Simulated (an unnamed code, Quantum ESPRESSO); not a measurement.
# Si1-xGex: cell size against composition

Does the cell follow a straight line between the end members?

Calculated with Quantum ESPRESSO 7.5, PBEsol, GBRV 1.5 ultrasoft potentials, cutoff 680 eV, Fermi–Dirac smearing 0.02 eV, k-mesh 4×4×4, no spin polarisation, no spin-orbit coupling.

Each composition is one ordered cell of the diamond structure with 16 sites to fill (x is the share of Ge on the Si sites), chosen so that its near-neighbour pairs are as close to random as the cell allows, with cell and atoms relaxed. The cell at x = 0.125: a = 7.7179 Å, b = 7.7179 Å, c = 7.7185 Å, α = 60.00°, β = 60.00°, γ = 60.00°.

```csv
atom,x,y,z
Ge,0.7500,0.2500,0.2500
Ge,0.7500,0.2500,0.7500
Si,0.2500,0.2500,0.2500
Si,0.3709,0.3765,0.3763
Si,0.2500,0.2500,0.7500
Si,0.3709,0.3765,0.8763
Si,0.2500,0.7500,0.2500
Si,0.3749,0.8749,0.3751
Si,0.2500,0.7500,0.7500
Si,0.3749,0.8749,0.8751
Si,0.8777,0.3777,0.3723
Si,0.8777,0.3777,0.8723
Si,0.7500,0.7500,0.2500
Si,0.8765,0.8709,0.3763
Si,0.7500,0.7500,0.7500
Si,0.8765,0.8709,0.8763
```

```csv
x,formula,space group,volume for each atom (Å³)
0,Si,Fd-3m,20.038
0.125,Si7Ge,Amm2,20.318
0.375,Si5Ge3,Cm,20.929
0.5,SiGe,Ama2,21.263
0.625,Si3Ge5,Cm,21.606
0.75,SiGe3,Cm,21.973
0.875,SiGe7,Amm2,22.356
1,Ge,Fd-3m,22.799
```

**Question.** Fit the trend and give the value at x = 0.25, a row left out above.

The law is y = (1 − x) y0 + x y1 − b x(1 − x). With w = x(1 − x) and δ the distance of each inner row from the straight line, b = −Σδw/Σw².

```
    x       w       δ
0.125  0.1094  −0.065
0.375  0.2344  −0.144
  0.5  0.2500  −0.155
0.625  0.2344  −0.158
 0.75  0.1875  −0.136
0.875  0.1094  −0.098
```

Σδw = −0.1529 and Σw² = 0.2314, so b = 0.661 Å³. At x = 0.25 the law gives 20.604 Å³. The run itself gives 20.618 Å³, so the estimate misses by 0.014 Å³; the fitted rows themselves lie up to 0.026 Å³ off the law.

At x = 0.5 the bowing term is 0.78 % of the value there, against 13.8 % between the ends, so the straight line needs the correction.

One small ordered cell stands for each composition, so a random alloy may differ.

The same fit over all rows at other levels or in other programs gives b = 0.683 Å³ with PBEsol (unnamed code) and 0.555 Å³ with r2SCAN (unnamed code).

Measured cost of this study's runs, whether or not they are used above (16 atoms, k-mesh 4×4×4), on shared hosts:

| program | run | level | formula | cutoff | hardware | runs | wall time |
| --- | --- | --- | --- | --- | --- | --- | --- |
| unnamed code | cell relaxation and bands | PBEsol | Si; Si5Ge3; SiGe3 | 600 eV | 4 threads of Arm Neoverse V1 | 3 | 26 s to 4.8 min each |
| unnamed code | cell relaxation and bands | PBEsol | Si7Ge; SiGe; Si3Ge5 | 600 eV | 4 threads of Arm Neoverse N1 | 3 | 2.3 to 7.5 min each |
| unnamed code | cell relaxation and bands | PBEsol | Si3Ge | 600 eV | 4 threads of Intel Xeon at 2.80GHz (Skylake/Cascade Lake) | 1 | 96 s |
| unnamed code | cell relaxation and bands | PBEsol | SiGe7 | 600 eV | 4 threads of Intel Xeon Platinum 8375C at 2.90GHz (Ice Lake) | 1 | 2.1 min |
| unnamed code | cell relaxation | PBEsol | Ge | 600 eV | 4 threads of Arm Neoverse N1 | 1 | 75 s |
| unnamed code | cell relaxation and bands | r2SCAN | various | 600 eV | 4 threads of Arm Neoverse V1 | 5 | 53 s to 7.4 min each |
| unnamed code | cell relaxation and bands | r2SCAN | various | 600 eV | 4 threads of Arm Neoverse V2 | 4 | 88 s to 5.9 min each |

[Logs are printed without paths, hosts, clocks, repeated set-up lines and the standing remarks that a program may print on its own settings, such as how far it seeks lower states.]
